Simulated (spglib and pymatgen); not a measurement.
# SrRuO₃ structure problem

```
CELL_PARAMETERS angstrom
     -2.76486     3.91168     2.81248
      2.76486    -3.91168     2.81248
      2.76486     3.91168    -2.81248
ATOMIC_POSITIONS crystal
  Sr 0.25330 0.00330 0.25000
  Sr 0.74670 0.99670 0.75000
  Ru 0.50000 0.50000 0.00000
  Ru 0.00000 0.50000 0.50000
  O  0.28386 0.00000 0.78386
  O  0.71614 0.00000 0.21614
  O  0.71614 0.50000 0.71614
  O  0.28386 0.50000 0.28386
  O  0.81249 0.56249 0.25000
  O  0.18751 0.43751 0.75000
```

Give the reciprocal lattice vectors (with 2π) and the volume of the Brillouin zone.

rows in 1/Å:
```
0.0000  0.8031  1.1170
1.1363  0.0000  1.1170
1.1363  0.8031  0.0000
```

Zone volume 2.039 Å⁻³.

Reduce the Γ-centred 12×12×12 Monkhorst–Pack mesh by symmetry and time reversal: how many points are left?

280 of 1728.

The structure is the DFT-relaxed one (GGA, GGA+U or r2SCAN) of Materials Project entry mp-34212. By spglib and pymatgen, symprec 0.01 Å.
